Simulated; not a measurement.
Si(F)2(Br)(Me) (CH₃BrF₂Si), SMILES C[Si](F)(F)Br.

The structure is a stationary point at r2SCAN-D4/def2-SVP.

Two levels are set side by side: PBE/def2-SVPD and CAM-B3LYP/def2-SVPD. Energy differences of separate SCF runs at the same geometry; the states with an electron removed or added have multiplicity 2 and 2. Differences are taken from unrounded values.

| quantity | CAM-B3LYP |
|---|---|
| vertical ionisation energy (eV) | 11.56 |
| vertical singlet–triplet gap (eV) | 7.39 |

Problem. What does PBE give, and how far is it from CAM-B3LYP? (The exact figures need the calculation; the answer reports its results.)

Solution. 
| quantity | PBE | PBE minus CAM-B3LYP |
|---|---|---|
| vertical ionisation energy (eV) | 11.10 | -0.46 |
| vertical singlet–triplet gap (eV) | 6.93 | -0.46 |
